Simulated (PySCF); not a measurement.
Gas-phase reaction: H2 + 6 BF2OH → 4 BF3.H2O + B2O + O

Computed with PySCF and rigid-rotor harmonic-oscillator thermochemistry at 1 bar. † marks an energy on the PBE0/def2-TZVP geometry and frequencies; other levels use their own. MP2 freezes the core. Open shells (unrestricted): O (multiplicity 3); the rest are closed-shell singlets. Spin-orbit splitting is ignored; it lowers the true energy and changes the entropy of O. Adducts (BF3.H2O) have no counterpoise correction, and HF, PBE, BLYP, B3LYP and PBE0 lack dispersion. BF2OH, BF3.H2O: computed as isolated molecules; such fragments, hydroxides, amides, oligomers or adducts are transient or little studied in the gas. MP2 isn't extrapolated to the basis-set limit. Strong static correlation: B2O.

PBE0/def2-SVP† gives ΔH°(298 K) = 1378 kJ.

Q: What do MP2/def2-TZVPP†, PBE0/def2-TZVP, ωB97X-V/def2-TZVP† give?

A: MP2/def2-TZVPP†: 1407 kJ; PBE0/def2-TZVP: 1399 kJ; ωB97X-V/def2-TZVP†: 1372 kJ. For scale, ΔH°(298 K) is 1378 kJ at this level, 1354 kJ at ωB97M-V/def2-TZVP†, and runs from 1199 to 1689 kJ over the 19 levels computed.
